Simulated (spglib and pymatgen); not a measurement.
```cif
data_Fe3Mn6O18Sb3
_chemical_formula_sum 'Mn6 Fe3 Sb3 O18'
_space_group_name_H-M_alt 'R3 :H'
_space_group_IT_number 146
_space_group_name_Hall 'R 3'
_cell_length_a 5.24942
_cell_length_b 5.24942
_cell_length_c 14.52437
_cell_angle_alpha 90.000
_cell_angle_beta 90.000
_cell_angle_gamma 120.000
loop_
_atom_site_label
_atom_site_type_symbol
_atom_site_symmetry_multiplicity
_atom_site_Wyckoff_symbol
_atom_site_fract_x
_atom_site_fract_y
_atom_site_fract_z
_atom_site_occupancy
Mn1 Mn 3 a 0.00000 0.00000 0.13671 1
Mn2 Mn 3 a 0.00000 0.00000 0.86393 1
Fe1 Fe 3 a 0.00000 0.00000 0.34267 1
Sb1 Sb 3 a 0.00000 0.00000 0.65675 1
O1 O 9 b 0.28853 0.31004 0.25683 1
O2 O 9 b 0.37561 0.01433 0.07647 1
```

**Question.** Which tensor components does the point group allow?

**Answer.** 
```
Item                                                                                                                 Result
------------------------  -------------------------------------------------------------------------------------------------
Point group                                                                                                               3
Centre of inversion                                                                                                      no
Chiral (Sohncke) group                                                                                                  yes
Spontaneous polarisation                                                                              allowed, components z
Dielectric tensor                                                                     2 independent; non-zero ε11, ε22, ε33
Piezoelectric tensor                6 independent; non-zero d11, d12, d14, d15, d16, d21, d22, d24, d25, d26, d31, d32, d33
Elastic tensor            7 independent; non-zero C11, C12, C13, C14, C15, C22, C23, C24, C25, C33, C44, C46, C55, C56, C66
```

(Cartesian frame: a along x, b in the xy plane; Voigt indices.)

The structure is the DFT-relaxed one (GGA, GGA+U or r2SCAN) of Materials Project entry mp-1221899. Analysis: spglib and pymatgen, 0.01 Å.
